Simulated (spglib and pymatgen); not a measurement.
# HfZn in Pm-3m

Space group Pm-3m (No. 221); a = 3.275 Å, b = 3.275 Å, c = 3.275 Å, α = 90.00°, β = 90.00°, γ = 90.00°

| atom | site | symmetry | x | y | z |
|---|---|---|---|---|---|
| Hf | 1b | m-3m | 0.5000 | 0.5000 | 0.5000 |
| Zn | 1a | m-3m | 0.0000 | 0.0000 | 0.0000 |

Q: Decompose the zone-centre vibrations into irreducible representations and say which are IR or Raman active.

A: Point group m-3m, 2 atoms in the primitive cell, 6 modes. Γ = 2T1u. Acoustic: T1u. IR active: T1u. Raman active: none. Silent: none. (Labels as in phonopy's character tables, standard setting.)

Q: State what symmetry allows for the dielectric, piezoelectric and elastic tensors.

A: 
```
Property                                                                               Result
------------------------  -------------------------------------------------------------------
Point group                                                                              m-3m
Centre of inversion                                                                       yes
Chiral (Sohncke) group                                                                     no
Spontaneous polarisation                                                            forbidden
Dielectric tensor                                       1 independent; non-zero ε11, ε22, ε33
Piezoelectric tensor                                                                 all zero
Elastic tensor            3 independent; non-zero C11, C12, C13, C22, C23, C33, C44, C55, C66
```

(Cartesian frame: a along x, b in the xy plane; Voigt indices.)

Coordinates from mp-1014219 of the Materials Project (computed, not measured). Worked out with spglib and pymatgen to 0.01 Å.
